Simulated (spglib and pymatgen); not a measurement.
Space group P6₃/mmc (No. 194); a = 4.2979 Å, b = 4.2979 Å, c = 21.1679 Å, α = 90.00°, β = 90.00°, γ = 120.00°

```tsv
atom	site	symmetry	x	y	z
Pr	2a	-3m.	0.0000	0.0000	0.0000
Cd	2d	-6m2	0.6667	0.3333	0.2500
Cd	4f	3m.	0.3333	0.6667	0.1274
P	2c	-6m2	0.3333	0.6667	0.2500
P	4f	3m.	0.6667	0.3333	0.0787
```

In the conventional cell, repeated periodically, the Cd atom at (0.3333, 0.6667, 0.1274) of the first cell is removed; no atom relaxes.

Give the symmetry of the changed crystal and its independent sites.

Trigonal, point group 3m (order 6, from 24), Pearson symbol hP13. Geometry alone; nothing is said of energy. Sites in one of the equivalent settings:

Space group P3m1 (No. 156); a = 4.298 Å, b = 4.298 Å, c = 21.168 Å, α = 90.00°, β = 90.00°, γ = 120.00°

```tsv
atom	site	symmetry	x	y	z
Pr	1a	3m.	0.0000	0.0000	0.5000
Pr	1a	3m.	0.0000	0.0000	0.0000
Cd	1b	3m.	0.3333	0.6667	0.7500
Cd	1c	3m.	0.6667	0.3333	0.2500
Cd	1c	3m.	0.6667	0.3333	0.6274
Cd	1b	3m.	0.3333	0.6667	0.3726
Cd	1c	3m.	0.6667	0.3333	0.8726
P	1c	3m.	0.6667	0.3333	0.7500
P	1b	3m.	0.3333	0.6667	0.2500
P	1c	3m.	0.6667	0.3333	0.0787
P	1b	3m.	0.3333	0.6667	0.9213
P	1b	3m.	0.3333	0.6667	0.5787
P	1c	3m.	0.6667	0.3333	0.4213
```

Structure: Materials Project mp-10334, relaxed with DFT. Analysis: spglib and pymatgen, 0.01 Å.
